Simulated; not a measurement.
# Se on Ni(100): change of the work function, part 2 of 5

How does Se on the hollow site change the work function of Ni(100) as the layer fills?

Plane-wave DFT, PBE-D3(BJ), built-in PAW.

So far, work function, upper face (eV): step 2 (the clean slab) 4.88.

## (3) Adsorbate added, k-mesh 6×6×1, coverage 0.25 ML

System of this step: Se/Ni(100). The cell holds 17 atoms: 16 Ni and 1 Se. Its edges and angles: a = 4.978 Å, b = 4.978 Å, c = 25.052 Å, α = 90.0°, β = 90.0°, γ = 90.0°. Vacuum lies along c.

The clean slab as it ended is repeated in the plane and the adsorbate is set on one face; the cell's size fixes the coverage, and the k-mesh shrinks with it to keep the sampling density about even. Adsorbate and upper layers relax, since the dipole depends on the height.

File input.yaml:

```yaml
crystal:
  lattice:
    - [4.9780317396, 0.0, 0.0]
    - [0.0, 4.9780317396, 0.0]
    - [0.0, 0.0, 25.052245407]
  atoms:
    - { symbol: Ni, position: [0.25, 0.25, 0.3592492351], spin: 0.76 }
    - { symbol: Ni, position: [0.0, 0.0, 0.4295024189], spin: 0.69 }
    - { symbol: Ni, position: [0.25, 0.25, 0.499269367], spin: 0.69 }
    - { symbol: Ni, position: [0.0, 0.0, 0.5664346653], spin: 0.75 }
    - { symbol: Ni, position: [0.25, 0.75, 0.3592492351], spin: 0.76 }
    - { symbol: Ni, position: [0.0, 0.5, 0.4295024189], spin: 0.69 }
    - { symbol: Ni, position: [0.25, 0.75, 0.499269367], spin: 0.69 }
    - { symbol: Ni, position: [0.0, 0.5, 0.5664346653], spin: 0.75 }
    - { symbol: Ni, position: [0.75, 0.25, 0.3592492351], spin: 0.76 }
    - { symbol: Ni, position: [0.5, 0.0, 0.4295024189], spin: 0.69 }
    - { symbol: Ni, position: [0.75, 0.25, 0.499269367], spin: 0.69 }
    - { symbol: Ni, position: [0.5, 0.0, 0.5664346653], spin: 0.75 }
    - { symbol: Ni, position: [0.75, 0.75, 0.3592492351], spin: 0.76 }
    - { symbol: Ni, position: [0.5, 0.5, 0.4295024189], spin: 0.69 }
    - { symbol: Ni, position: [0.75, 0.75, 0.499269367], spin: 0.69 }
    - { symbol: Ni, position: [0.5, 0.5, 0.5664346653], spin: 0.75 }
    - { symbol: Se, position: [0.25, 0.25, 0.6407507649] }
magnetization:
  spin_polarized: true
kpoints:
  mp_grid: { grid: [6, 6, 1] }
hamiltonian:
  xc: pbe
  dispersion: d3bj
scf:
  occupations: { method: fermi_dirac, width: 0.1 }
  convergence: { dr2_threshold: 1.0e-08 }
efield:
  axis: 3
  dipole_correction: true
  ramp_position: 0.97
  ramp_width: 0.06
relax:
  f_tol: 0.02
  max_steps: 60
  constraints: [{ sites: [0, 1, 4, 5, 8, 9, 12, 13] }]
output:
  bader: true
  dos: { projected: true, e_range: [-8, 4] }
  write_potential: true
  write_density: true
  volumetric_format: npy
  elf: true
```

On the command line:

```
dft run input.yaml --threads 4 --pin off --max-ram 12288MiB --backend cpu --events-out ev --progress --plain --runs-dir out
```

Numbers of over 12 decimals in the logs are rounded to 6 here.

The log of the run:

```text
[...]
Crystal: 17 atoms, lattice volume = 620.815 Å³
Basis set: ecut = 420 eV, 12191 PW (Γ), exchange–correlation on 72×72×360 points (8 copies of the dense FFT grid, shifted against one another)
Bands: 190, of which v1, the nominal top of the filled ones, is band 152 counted from 1 (151 counted from 0)
Symmetry: 8 space group operations
k-points: 10 of 36
[...]
Starting moments: Σ|m| = 11.56 μB on 16 of 17 sites
[...]
SCF iter   1: F=—  HF=-98889.777726 eV  |F-HF|=—  |Δ(HF+E_count)|=         —  Δρ=2.19e-2 (↑1.29e-2 ↓2.19e-2)  dr2=2.13e1  dr2_m=7.22e-1  M=11.767 μB ∫|m|=12.331 μB  β_m=1.00  ethr=3.10e-3  p=-0.000 e·Å  D=-9.01e-7 V/Å  ΔV_dip=0.00 eV  dr2_dipole=7.33e-1  V_vac-E_F(+/−)=7.04/7.04 eV  ⟨swp⟩=11.9  Hψ=21228  notcnv=0  defer=198
[...]
SCF iter  17: F=-98905.890426 eV  HF=-98905.890426 eV  |F-HF|=2.62e-10  |Δ(HF+E_count)|=   6.65e-9  Δρ=5.67e-7 (↑2.25e-7 ↓5.67e-7)  dr2=2.66e-9  dr2_m=2.69e-10  M=10.834 μB ∫|m|=12.252 μB  ethr=1.00e-12  p=-0.036 e·Å  D=-1.05e-2 V/Å  ΔV_dip=0.26 eV  dr2_dipole=5.38e-11  V_vac-E_F(+/−)=5.16/4.90 eV  ⟨swp⟩=15.1  Hψ=28963  notcnv=0
SCF 1 converged in 17 iterations: F = -98905.890426 eV  dr2 = 2.66e-9
[...]
relax step   1: F+E_penalty+E_count = -98905.89042580 eV  Δ(F+E_penalty+E_count) = +0.000e0 eV  max|allowed force component| = 2.581e0 eV/Å  Δτ_max = 0.0000 Å  (17 SCF iters, accepted)
[...]
SCF iter  15: F=-98906.312986 eV  HF=-98906.312986 eV  |F-HF|=2.34e-9  |Δ(HF+E_count)|=   8.79e-9  Δρ=3.03e-7 (↑1.40e-7 ↓3.03e-7)  dr2=1.79e-9  dr2_m=1.45e-10  M=10.391 μB ∫|m|=11.736 μB  ethr=1.00e-12  p=-0.012 e·Å  D=-3.39e-3 V/Å  ΔV_dip=0.09 eV  dr2_dipole=3.45e-10  V_vac-E_F(+/−)=4.98/4.90 eV  ⟨swp⟩=11.4  Hψ=25303  notcnv=0
SCF 2 converged in 15 iterations: F = -98906.312986 eV  dr2 = 1.79e-9
relax step   2: F+E_penalty+E_count = -98906.31298608 eV  Δ(F+E_penalty+E_count) = -4.226e-1 eV  max|allowed force component| = 1.225e0 eV/Å  Δτ_max = 0.1971 Å  (15 SCF iters, accepted)
SCF iter   1: F=—  HF=-98906.416429 eV  |F-HF|=—  |Δ(HF+E_count)|=         —  Δρ=4.11e-3 (↑4.11e-3 ↓3.08e-3)  dr2=1.27e-1  dr2_m=6.04e-2  M=9.975 μB ∫|m|=11.303 μB  β_m=1.00  ethr=3.37e-4  p=-0.012 e·Å  D=-3.39e-3 V/Å  ΔV_dip=0.09 eV  dr2_dipole=3.83e-2  V_vac-E_F(+/−)=4.94/4.86 eV  ⟨swp⟩=5.0  Hψ=9506  notcnv=0  defer=399
[...]
SCF iter  14: F=-98906.415014 eV  HF=-98906.415014 eV  |F-HF|=1.82e-9  |Δ(HF+E_count)|=   3.80e-8  Δρ=7.06e-7 (↑4.38e-7 ↓7.06e-7)  dr2=6.81e-9  dr2_m=2.74e-10  M=9.914 μB ∫|m|=11.188 μB  ethr=1.00e-12  p=0.001 e·Å  D=3.21e-4 V/Å  ΔV_dip=-0.01 eV  dr2_dipole=5.99e-10  V_vac-E_F(+/−)=4.89/4.89 eV  ⟨swp⟩=11.3  Hψ=27059  notcnv=0
SCF 3 converged in 14 iterations: F = -98906.415014 eV  dr2 = 6.81e-9
relax step   3: F+E_penalty+E_count = -98906.41501426 eV  Δ(F+E_penalty+E_count) = -1.020e-1 eV  max|allowed force component| = 2.246e-1 eV/Å  Δτ_max = 0.1467 Å  (14 SCF iters, accepted)
[...]
relax step   4: F+E_penalty+E_count = -98906.42357090 eV  Δ(F+E_penalty+E_count) = -8.557e-3 eV  max|allowed force component| = 4.785e-2 eV/Å  Δτ_max = 0.0121 Å  (14 SCF iters, accepted)
SCF iter   1: F=—  HF=-98906.424233 eV  |F-HF|=—  |Δ(HF+E_count)|=         —  Δρ=2.85e-4 (↑1.71e-4 ↓2.85e-4)  dr2=8.83e-4  dr2_m=9.42e-5  M=9.896 μB ∫|m|=11.170 μB  β_m=1.00  ethr=4.16e-6  p=-0.000 e·Å  D=-8.38e-5 V/Å  ΔV_dip=0.00 eV  dr2_dipole=2.04e-5  V_vac-E_F(+/−)=4.90/4.89 eV  ⟨swp⟩=2.1  Hψ=6587  notcnv=0  defer=374
[...]
SCF iter  10: F=-98906.424113 eV  HF=-98906.424113 eV  |F-HF|=3.73e-9  |Δ(HF+E_count)|=   7.06e-9  Δρ=2.97e-7 (↑2.10e-7 ↓2.97e-7)  dr2=1.75e-9  dr2_m=3.47e-11  M=9.895 μB ∫|m|=11.168 μB  ethr=1.75e-12  p=-0.000 e·Å  D=-1.00e-4 V/Å  ΔV_dip=0.00 eV  dr2_dipole=1.97e-10  V_vac-E_F(+/−)=4.90/4.89 eV  ⟨swp⟩=9.8  Hψ=25766  notcnv=0
SCF 5 converged in 10 iterations: F = -98906.424113 eV  dr2 = 1.75e-9
relax step   5: F+E_penalty+E_count = -98906.42411338 eV  Δ(F+E_penalty+E_count) = -5.425e-4 eV  max|allowed force component| = 8.386e-3 eV/Å  Δτ_max = 0.0047 Å  (10 SCF iters, accepted)
NSCF: frozen V_eff on 10 k-points
[...]
SCF converged after 10 iterations
Magnetization: 9.8951 μB (156.9476 up, 147.0524 down)
Absolute magnetization: 11.1763 μB (∫|ρ↑−ρ↓|, with the PAW one-centre terms)
[...]
Per-site moments (μB) at R_I (Å): [(0.799501, 1.026719), (0.695408, 1.012697), (0.767055, 1.012697), (0.479517, 0.960190), (0.742218, 1.026719), (0.695408, 1.012697), (0.682015, 1.015360), (0.479517, 0.960190), (0.742218, 1.026719), (0.695408, 1.012697), (0.682015, 1.015360), (0.479517, 0.960190), (0.775705, 1.026719), (0.695408, 1.012697), (0.505195, 1.006240), (0.479517, 0.960190), (0.029015, 0.960190)]
Free energy (F): -98906.424113 eV
[...]
Internal energy: -98905.498899 eV  (E = F + TS)
E sigma→0 (E₀):  -98905.961506 eV
Entropy (-TS):   -0.925214 eV (-54.424 meV/atom)
Fermi energy:    2.123434 eV
Dipole field:    D = -0.000111 V/Å  (p = -0.000380 e·Å, saw-weighted, corrected)
Work function:   Φ+ = 4.8959 eV   Φ− = 4.8931 eV
[...]
--- Forces (eV/Å), atoms counted from 1 ---
  atom   1  Ni     0.00000000     0.00000000     0.38380263
  atom   2  Ni    -0.00708893    -0.00708893    -0.39565331
  atom   3  Ni     0.00000000     0.00000000     0.00710303
  atom   4  Ni    -0.00144575    -0.00144575     0.00049543
  atom   5  Ni     0.00000000     0.00000000     0.41388119
  atom   6  Ni    -0.00708893     0.00708893    -0.39565331
  atom   7  Ni     0.00000000    -0.00000000     0.00185743
  atom   8  Ni    -0.00144575     0.00144575     0.00049543
  atom   9  Ni     0.00000000     0.00000000     0.41388119
  atom  10  Ni     0.00708893    -0.00708893    -0.39565331
  atom  11  Ni    -0.00000000     0.00000000     0.00185743
  atom  12  Ni     0.00144575    -0.00144575     0.00049543
  atom  13  Ni     0.00000000     0.00000000     0.36998932
  atom  14  Ni     0.00708893     0.00708893    -0.39565331
  atom  15  Ni    -0.00000000     0.00000000    -0.00838602
  atom  16  Ni     0.00144575     0.00144575     0.00049543
  atom  17  Se    -0.00000000     0.00000000    -0.00333520
  max |Σ_I F_I| component: 1.95e-5 eV/Å
--- Band table (eV; the first three rows and the last of 20) ---
  k-point 0 ↑: bands = [... 148 lower, 1.6194, 1.6536, 1.6649, 1.6798, 1.8329, 1.8329, 1.9347, 1.9540, ... 34 higher]
  k-point 1 ↑: bands = [... 148 lower, 1.5386, 1.5416, 1.5525, 1.6239, 1.6791, 1.8054, 1.8088, 2.0115, ... 34 higher]
  k-point 2 ↑: bands = [... 148 lower, 1.4765, 1.5060, 1.5159, 1.5521, 1.5998, 1.6250, 1.6299, 1.7410, ... 34 higher]
  k-point 9 ↓: bands = [... 148 lower, 1.8505, 1.9043, 2.1323, 2.1323, 2.3435, 2.3947, 2.4184, 2.4184, ... 34 higher]
--- Relaxed structure (5 steps of the walk, 5 accepted, 0 SCFs on fresh bases) ---
  F+E_penalty+E_count = -98906.42411338 eV   max|allowed force component| = 8.386e-3 eV/Å
  atoms:
    - { symbol: Ni, position: [0.250000, 0.250000, 0.359249] }
    - { symbol: Ni, position: [0.0, 0.0, 0.4295024189] }
    - { symbol: Ni, position: [0.250000, 0.250000, 0.497823] }
    - { symbol: Ni, position: [-0.00412415, -0.00412415, 0.567697] }
    - { symbol: Ni, position: [0.250000, 0.75, 0.359249] }
    - { symbol: Ni, position: [0.0, 0.500000, 0.4295024189] }
    - { symbol: Ni, position: [0.250000, 0.75, 0.499017] }
    - { symbol: Ni, position: [-0.00412415, 0.504124, 0.567697] }
    - { symbol: Ni, position: [0.75, 0.250000, 0.359249] }
    - { symbol: Ni, position: [0.500000, 0.0, 0.4295024189] }
    - { symbol: Ni, position: [0.75, 0.250000, 0.499017] }
    - { symbol: Ni, position: [0.504124, -0.00412415, 0.567697] }
    - { symbol: Ni, position: [0.75, 0.75, 0.359249] }
    - { symbol: Ni, position: [0.500000, 0.500000, 0.4295024189] }
    - { symbol: Ni, position: [0.75, 0.75, 0.499089] }
    - { symbol: Ni, position: [0.504124, 0.504124, 0.567697] }
    - { symbol: Se, position: [0.250000, 0.250000, 0.627141] }
--- Bader charges: 17 sites ---
  site symbol  charge [e]  shift [e]    m [muB]
     0     Ni     -0.0164     0.0000     0.7679
     1     Ni      0.0178     0.0001     0.6563
     2     Ni      0.0510     0.0003     0.7313
     3     Ni      0.0719     0.0006     0.4533
     4     Ni     -0.0153     0.0001     0.7017
     5     Ni      0.0178     0.0001     0.6563
     6     Ni      0.0155     0.0002     0.6473
     7     Ni      0.0718     0.0006     0.4533
     8     Ni     -0.0153     0.0001     0.7017
     9     Ni      0.0178     0.0001     0.6563
    10     Ni      0.0155     0.0002     0.6473
    11     Ni      0.0719     0.0006     0.4533
    12     Ni     -0.0149     0.0001     0.7350
    13     Ni      0.0178     0.0001     0.6563
    14     Ni     -0.0489     0.0003     0.4748
    15     Ni      0.0719     0.0006     0.4533
    16     Se     -0.3299     0.0025     0.0501
  estimated error of the sums over rays = 3.1e-4 e
```

Elapsed: 11 min, on 4 threads of Arm Neoverse V1, shared host; peak memory 3.9 GiB.

Step by step:

```csv
step,energy less that of the first step (eV),largest force component (eV/Å)
1,0.0000,2.5812
2,-0.4226,1.2252
3,-0.5246,0.2246
4,-0.5331,0.0478
5,-0.5337,0.0084
```

Forces are held to the 8 operations that the run works with; a distortion that breaks them can't arise in this run.

The atoms that moved most (Å):

```csv
atom,dx,dy,dz,length
Se17,0.000,0.000,-0.341,0.341
Ni4,-0.021,-0.021,0.032,0.043
Ni12,0.021,-0.021,0.032,0.043
Ni8,-0.021,0.021,0.032,0.043
Ni16,0.021,0.021,0.032,0.043
Ni3,0.000,0.000,-0.036,0.036
Ni7,0.000,0.000,-0.006,0.006
Ni11,0.000,0.000,-0.006,0.006
```

Final coordinates:

```xyz
17
Lattice="4.9780 0.0000 0.0000 0.0000 4.9780 0.0000 0.0000 0.0000 25.0522" Properties=species:S:1:pos:R:3
Ni    1.2445    1.2445    9.0000
Ni    0.0000    0.0000   10.7600
Ni    1.2445    1.2445   12.4716
Ni   -0.0205   -0.0205   14.2221
Ni    1.2445    3.7335    9.0000
Ni    0.0000    2.4890   10.7600
Ni    1.2445    3.7335   12.5015
Ni   -0.0205    2.5095   14.2221
Ni    3.7335    1.2445    9.0000
Ni    2.4890    0.0000   10.7600
Ni    3.7335    1.2445   12.5015
Ni    2.5095   -0.0205   14.2221
Ni    3.7335    3.7335    9.0000
Ni    2.4890    2.4890   10.7600
Ni    3.7335    3.7335   12.5033
Ni    2.5095    2.5095   14.2221
Se    1.2445    1.2445   15.7113
```

Numbers from this step:

| Quantity | Value |
| --- | --- |
| energy at zero smearing | -98905.9615 eV |
| total moment | 9.895 μB |
| work function, upper face | 4.896 eV |
| dipole along the normal | -3.80e-4 e·Å |

Running mean over 1.76 Å of the planar mean; the ramp of the sawtooth is left out. Electron's electrostatic potential energy less the Fermi level against z:

z (Å), electron's electrostatic potential energy less the Fermi level (eV) and a bar from the least value:
```
        4        4.9 ##############################
        5        4.9 ##############################
        6        4.9 ##############################
        7        4.4 #############################
        8       -1.7 #################
        9       -9.9 #
       10      -10.3 #
       11      -10.5 
       12      -10.6 
       13      -10.6 
       14      -10.5 
       15       -6.2 #########
       16        1.4 #######################
       17        3.9 ############################
       18        4.8 ##############################
       19        4.9 ##############################
       20        4.9 ##############################
       21        4.9 ##############################
```

The density of states has structure finer than the step of the table below, so its rows give means over 0.5 eV, whole bins alone (the curve runs from -8 to 1.98 eV). Peaks (eV: height): total -2.47: 56.7, -2.23: 59.9, -2.17: 62.1, -1.95: 63.9, -1.23: 56.1, -0.90: 63.4, -0.69: 67.6; up -2.35: 38.3, -2.17: 46.3, -1.95: 47.3, -1.65: 33.3, -0.90: 35.0, -0.69: 41.5, -0.60: 39.2; down -2.47: 38.7, -1.59: 37.1, -1.50: 34.8, -0.18: 31.9, -0.03: 31.8, 0.21: 39.2, 0.27: 35.0.

The density of states by energy, zero at the Fermi level; means over each step; values in states/eV a cell:

```csv
energy (eV),total,up,down
-7.5,1.13,0.570,0.562
-7.0,1.17,0.589,0.578
-6.5,2.57,1.31,1.27
-6.0,2.90,1.51,1.39
-5.5,3.73,1.99,1.74
-5.0,6.46,4.08,2.38
-4.5,13.0,7.84,5.12
-4.0,18.6,11.1,7.43
-3.5,23.7,14.5,9.26
-3.0,27.7,14.7,13.0
-2.5,34.1,19.8,14.2
-2.0,37.1,21.5,15.6
-1.5,44.2,22.9,21.3
-1.0,51.1,28.2,23.0
-0.5,42.8,19.5,23.4
0.0,30.0,4.53,25.5
0.5,12.2,2.46,9.71
1.0,5.98,3.00,2.98
1.5,6.00,2.85,3.16
```

Projected DOS per atom over height of the atomic layer and energy from the Fermi level. Layers: Ni4 Ni4 Ni4 Ni4 Se from below.

Ten even steps from '_' (0.03 states/eV) to '@' (3.99 states/eV), each cell a mean:
```
__________
__________
__________
::::::::..
++======..
##++**##..
@@**++%%__
%%****##__
**====**__
++****++..
--======::
::==++--::
::==--....
..--::..--
__......++
________::
________..
__________
__________
__________
__________
__________
```
Columns: height of the atomic layer (Å) from 9 to 15.7 (not evenly spaced); rows upwards: energy from the Fermi level (eV) from -7.96 to 1.95.

Projected DOS per atom, spin up over height of the atomic layer and energy from the Fermi level. Layers: Ni4 Ni4 Ni4 Ni4 Se from below.

Ten even steps from '0' (0.01 states/eV) to '9' (2.28 states/eV), each cell a mean:
```
00000
00000
00000
00000
00111
55551
96580
75560
73350
67761
44431
23431
25421
13212
01214
00002
00000
00000
00000
00000
00000
00000
```
Columns: height of the atomic layer (Å) from 9 to 15.7 (not evenly spaced); rows upwards: energy from the Fermi level (eV) from -7.96 to 1.95.

Projected DOS per atom, spin down over height of the atomic layer and energy from the Fermi level. Layers: Ni4 Ni4 Ni4 Ni4 Se from below.

Values in states/eV, 22 rows by 5 columns, each cell a mean:
```
0.15 0.20 0.15 0.15 0.17
0.14 0.13 0.14 0.14 0.16
0.20 0.17 0.17 0.19 0.22
0.96 0.89 0.82 0.70 0.40
1.92 1.42 1.43 1.24 0.19
1.80 1.13 1.18 1.54 0.15
1.71 1.17 0.99 1.61 0.12
1.51 1.17 1.28 1.43 0.19
0.86 1.02 1.12 1.17 0.19
0.92 1.00 0.88 0.89 0.34
0.45 0.74 0.81 0.80 0.45
0.55 1.12 1.12 0.56 0.39
0.23 0.49 0.41 0.25 0.28
0.23 0.49 0.50 0.30 0.89
0.12 0.17 0.25 0.29 1.00
0.07 0.12 0.13 0.15 0.41
0.06 0.11 0.11 0.10 0.19
0.06 0.09 0.09 0.08 0.10
0.07 0.09 0.09 0.07 0.09
0.02 0.05 0.06 0.02 0.02
0.01 0.05 0.06 0.02 0.01
0.01 0.05 0.06 0.01 0.01
```
Columns: height of the atomic layer (Å) from 9 to 15.7 (not evenly spaced); rows upwards: energy from the Fermi level (eV) from -7.96 to 1.95.

Site moment by atom:

```csv
atom,site moment (μB)
Ni1,0.800
Ni2,0.695
Ni3,0.767
Ni4,0.480
Ni5,0.742
Ni6,0.695
Ni7,0.682
Ni8,0.480
Ni9,0.742
Ni10,0.695
Ni11,0.682
Ni12,0.480
Ni13,0.776
Ni14,0.695
Ni15,0.505
Ni16,0.480
Se17,0.029
```

Spin density in the ca plane at fractional y = 0.250, with atoms of Ni and Se within 0.2 Å of it.

Values in e/Å³, 7 rows by 16 columns, each cell a mean:
```
0.0 0.0 0.1 0.0 0.0 0.1 0.0 0.0 0.0 0.0 0.0 0.0 0.0 0.0 0.0 0.0
0.0 0.3 0.9 0.0 0.0 1.0 0.1 0.0 0.0 0.0 0.0 0.0 0.0 0.0 0.0 0.0
0.0 0.1 0.2 0.0 0.0 0.2 0.0 0.0 0.0 0.0 0.0 0.0 0.0 0.0 0.0 0.0
0.0 0.0 0.0 0.0 0.0 0.0 0.0 0.0 0.0 0.0 0.0 0.0 0.0 0.0 0.0 0.0
0.0 0.2 0.4 0.0 0.0 0.6 0.0 0.0 0.0 0.0 0.0 0.0 0.0 0.0 0.0 0.0
0.0 0.3 0.7 0.0 0.0 0.9 0.1 0.0 0.0 0.0 0.0 0.0 0.0 0.0 0.0 0.0
0.0 0.0 0.0 0.0 0.0 0.0 0.0 0.0 0.0 0.0 0.0 0.0 0.0 0.0 0.0 0.0
```
Columns run along c (16.0 Å, from fractional 0.28 to 0.92 of the cell), rows up along a (5.0 Å). Atoms in or near the plane, at fractional coordinates: Ni at (0.36, 0.25), Ni at (0.50, 0.25), Ni at (0.36, 0.75), Ni at (0.50, 0.75), Se at (0.63, 0.25).

Electrostatic potential energy in the ca plane at fractional y = 0.250, with atoms of Ni and Se within 0.2 Å of it. With pseudopotentials it is smooth inside the atoms' cores, unlike the true potential.

Values in eV, 7 rows by 16 columns, each cell a mean:
```
  6  -6 -14   2   2 -17  -3   3   5   6   7   7   7   7   7   7
  5 -29 -46   3  -1 -52 -19   5   7   7   7   7   7   7   7   7
  6 -12 -23   3   1 -27  -6   4   6   7   7   7   7   7   7   7
  6   2  -1   2   2  -2   2   1  -1   1   6   7   7   7   7   7
  6 -20 -34   3   0 -41 -11   1 -14 -11   5   7   7   7   7   7
  5 -25 -41   3  -2 -49 -15   1 -13 -11   5   7   7   7   7   7
  6   0  -4   2   2  -6   1   1  -5  -2   6   7   7   7   7   7
```
Columns run along c (16.0 Å, from fractional 0.28 to 0.92 of the cell; values clipped at the 3rd and 97th percentile), rows up along a (5.0 Å). Atoms in or near the plane, at fractional coordinates: Ni at (0.36, 0.25), Ni at (0.50, 0.25), Ni at (0.36, 0.75), Ni at (0.50, 0.75), Se at (0.63, 0.25).

Valence density in the ca plane at fractional y = 0.250, with atoms of Ni and Se within 0.2 Å of it. It is the smooth field of the valence electrons, not physical close to the nuclei.

Values in e/Å³, 7 rows by 16 columns, each cell a mean:
```
 0  1  2  0  0  2  1  0  0  0  0  0  0  0  0  0
 0  7 18  0  0 22  3  0  0  0  0  0  0  0  0  0
 0  1  3  0  0  4  1  0  0  0  0  0  0  0  0  0
 0  0  0  0  0  0  0  0  0  0  0  0  0  0  0  0
 0  3  9  0  0 11  1  0  6  3  0  0  0  0  0  0
 0  5 14  0  0 17  2  0  9  5  0  0  0  0  0  0
 0  0  1  0  0  1  0  0  1  0  0  0  0  0  0  0
```
Columns run along c (16.0 Å, from fractional 0.28 to 0.92 of the cell), rows up along a (5.0 Å). Atoms in or near the plane, at fractional coordinates: Ni at (0.36, 0.25), Ni at (0.50, 0.25), Ni at (0.36, 0.75), Ni at (0.50, 0.75), Se at (0.63, 0.25).

The relaxation took 5 steps and lowered the energy by 0.53 eV; the largest force on the free atoms ends at 0.0084 eV/Å.

The covered face has 4.90 eV, +0.01 eV against the clean one; the bare back face has moved by +0.01 eV, a measure of how thin the slab is.

(Part 2 of 5 ends here.)

[Logs are printed without paths, hosts, clocks, repeated set-up lines and the standing remarks that a program may print on its own settings, such as how far it seeks lower states.]

[Hosts, paths, dates, database ids (printed as entryN), source tags and the programs' standing remarks are cut or masked in the printed files.]

[Maps of the electrostatic potential energy from the program leave out the sawtooth potential of an applied field or a dipole correction, so their vacuum need not be flat; planar profiles and work functions include it.]

[The density of states shown here was stored with 400 of the rows of the run's finer table, so its peaks can read low, often by over a quarter, or be missed, and its means over a window can be off by a tenth or more.]
